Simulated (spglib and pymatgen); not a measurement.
Simulated powder pattern, Cu Kα, λ = 1.54184 Å (kinematic, ideal powder, no thermal factors, no anomalous dispersion; the 14 strongest lines at most, above 1 %, up to 2θ = 90°):

| 2θ (°) | I/Imax (%) |
|---|---|
| 24.10 | 45 |
| 25.74 | 46 |
| 27.89 | 50 |
| 28.21 | 100 |
| 34.58 | 43 |
| 40.08 | 22 |
| 44.01 | 16 |
| 46.37 | 10 |
| 49.53 | 15 |
| 50.07 | 22 |
| 50.12 | 20 |
| 50.96 | 13 |
| 52.41 | 12 |
| 60.21 | 10 |

Task: Pick the candidate that matches the pattern.
A. AgPd(IO3)3, P-1 (No. 2), a = 7.4734 Å, b = 8.1967 Å, c = 8.7874 Å, α = 62.87°, β = 76.42°, γ = 82.23°
B. BaTi(IO3)6, R3, hexagonal axes (No. 146), a = b = 11.5550 Å, c = 11.3451 Å, α = β = 90.00°, γ = 120.00°
C. Ag9Ge2IO8, C2/m (No. 12), a = 17.9683 Å, b = 7.0111 Å, c = 5.7790 Å, α = γ = 90.00°, β = 105.77°
D. TiAg2(IO3)6, R-3, hexagonal axes (No. 148), a = b = 11.0824 Å, c = 11.5616 Å, α = β = 90.00°, γ = 120.00°

Result: D, TiAg2(IO3)6, R-3, hexagonal axes (No. 148), a = b = 11.0824 Å, c = 11.5616 Å, α = β = 90.00°, γ = 120.00°

Other candidates: Ag9Ge2IO8, DFT-relaxed, Materials Project mp-561034; BaTi(IO3)6, DFT-relaxed, Materials Project mp-1227524; AgPd(IO3)3, DFT-relaxed, Materials Project mp-1193499.

Structure: Materials Project mp-1194095, relaxed with DFT. Analysis: spglib and pymatgen, 0.01 Å.
